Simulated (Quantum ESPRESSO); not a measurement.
## Short convergence ladders for BAs (R3m, 2 atoms in the cell)

```xyz
2
Lattice="0.0000 2.3828 2.3828 2.3828 0.0000 2.3828 2.3828 2.3828 0.0000" Properties=species:S:1:pos:R:3 pbc="T T T"
B      0.0289     0.0289     0.0289
As     1.1914     1.1914     1.1914
```

Base method: PBE, PSlibrary PAW (PBE, semicore) pseudopotentials (plane waves; Quantum ESPRESSO).

Base settings: ecutwfc = 50 Ry; ecutrho = 350 Ry; occupations = smearing; smearing = fermi-dirac; degauss = 0.00147 Ry; potentials = {B: B.pbe-n-kjpaw_psl.1.0.0.UPF, As: As.pbe-dn-kjpaw_psl.1.0.0.UPF}; K_POINTS = automatic 3 3 3 0 0 0; conv_thr = 1e-10 Ry; mixing_beta = 0.7.

The count of work is k-points × plane waves × bands × iterations; it is no time. Core times come from one kind of shared machine, to one figure; runs under 30 s give none.

**The cutoff for other potential files**

Level: DFT, PBE, plane waves, SSSP 1.1.2 precision (PBE) pseudopotentials.

In this ladder: pseudopotentials = {B: B_pbe_v1.01.uspp.F.UPF, As: As.pbe-n-rrkjus_psl.0.2.UPF}. Moved along: ecutrho.

The second cell is the first with its lattice scaled by 0.98.

The mesh stays at the base's, so the ladder's end is converged at best in this setting alone.

```csv
ecutwfc,free energy less the last step's (meV/atom),energy of the compressed cell less the first (meV/atom),pressure (GPa),largest difference of a force vector from the last step's (eV/Å),count of work / last
22 Ry,51.27,66.20,6.00,0.009,0.11
28 Ry,19.37,64.71,7.47,0.001,0.15
35 Ry,15.01,63.35,7.51,0.003,0.21
42 Ry,10.45,63.16,7.35,0.002,0.28
50 Ry,5.33,63.11,7.29,0.002,0.36
60 Ry,1.32,62.61,7.37,0.000,0.47
75 Ry,0.46,62.53,7.46,0.000,0.64
100 Ry,0.00,62.51,7.45,0.000,1.0
```

Coarsest ecutwfc that holds the free energy within 1 meV/atom of the last step, with all finer ones: 75 Ry; the step before is off by 1.3 meV/atom.

Coarsest ecutwfc that holds the energy of the compressed cell less the first within 0.2 meV/atom of the last step, with all finer ones: 60 Ry; the step before is off by 0.61 meV/atom.

Coarsest ecutwfc that holds the pressure within 0.2 GPa of the last step, with all finer ones: 28 Ry, at 0.15 of the last step's count of work; the step before is off by 1.5 GPa.

The energy difference between the two cells stays within 1 meV/atom of the last step's from 35 Ry on, the total only from 75 Ry on: much of the error is common to both cells and cancels.

At the lowest cutoff the pressure lies 1.5 GPa under the last step's, the usual sign of Pulay stress in an incomplete plane-wave basis.

**The cutoff for other potential files**

Level: DFT, PBE, plane waves, PSlibrary ultrasoft (PBE, semicore) pseudopotentials.

In this ladder: pseudopotentials = {B: B.pbe-n-rrkjus_psl.1.0.0.UPF, As: As.pbe-dn-rrkjus_psl.1.0.0.UPF}. Moved along: ecutrho.

The second cell is the first with its lattice scaled by 0.98.

The mesh stays at the base's, so the ladder's end is converged at best in this setting alone.

| ecutwfc | free energy less the last step's (meV/atom) | energy of the compressed cell less the first (meV/atom) | pressure (GPa) | largest difference of a force vector from the last step's (eV/Å) | count of work / last |
|---|---|---|---|---|---|
| 22 Ry | 8794.33 | 676.10 | -491.99 | 0.009 | 0.11 |
| 28 Ry | 1221.73 | 79.25 | -86.24 | 0.003 | 0.15 |
| 35 Ry | 101.94 | 47.56 | -2.92 | 0.000 | 0.21 |
| 42 Ry | 34.77 | 58.73 | 6.71 | 0.000 | 0.28 |
| 50 Ry | 24.41 | 59.46 | 5.83 | 0.000 | 0.36 |
| 60 Ry | 6.02 | 58.82 | 6.33 | 0.000 | 0.47 |
| 75 Ry | 2.61 | 58.61 | 6.72 | 0.000 | 0.64 |
| 100 Ry | 0.00 | 58.62 | 6.74 | 0.000 | 1.0 |

Coarsest ecutwfc that holds the forces within 0.005 eV/Å of the last step, with all finer ones: 28 Ry, at 0.15 of the last step's count of work; the step before is off by 0.009 eV/Å.

Coarsest ecutwfc that holds the free energy within 5 meV/atom: not settled: the last two steps still differ by 2.6 meV/atom, over half the tolerance, so the ladder does not show it.

Coarsest ecutwfc that holds the energy of the compressed cell less the first within 0.5 meV/atom of the last step, with all finer ones: 60 Ry; the step before is off by 0.84 meV/atom.

At the lowest cutoff the pressure lies 499 GPa under the last step's, the usual sign of Pulay stress in an incomplete plane-wave basis.

**The relaxed cell against the cutoff**

On BAs (F-43m, 2 atoms in the cell): atoms on their sites.

In this ladder: calculation = vc-relax; tprnfor = default; tstress = default. Moved along: ecutrho.

The mesh stays at the base's, so the ladder's end is converged at best in this setting alone.

```csv
ecutwfc,relaxed volume (Å³/atom),relaxation steps,core time / last (rough)
25 Ry,10.426,3,0.3
30 Ry,12.085,2,–
35 Ry,13.344,2,–
42 Ry,14.141,3,0.5
50 Ry,14.077,3,0.6
60 Ry,14.104,3,0.6
75 Ry,14.161,3,0.7
100 Ry,14.161,3,1
```

Coarsest ecutwfc that holds the relaxed volume within 0.028 Å³/atom of the last step, with all finer ones: 75 Ry; the step before is off by 0.057 Å³/atom.

At the lowest cutoff the cell relaxes to a volume 26 % smaller than at the highest.

On the base run: the starting cell has typed, rounded lattice constants, without a prior relaxation at this level. Its lattice was rescaled by up to half a per cent. One atom was moved a little off its site on purpose. In the base run, forces exceed 1 eV/Å.
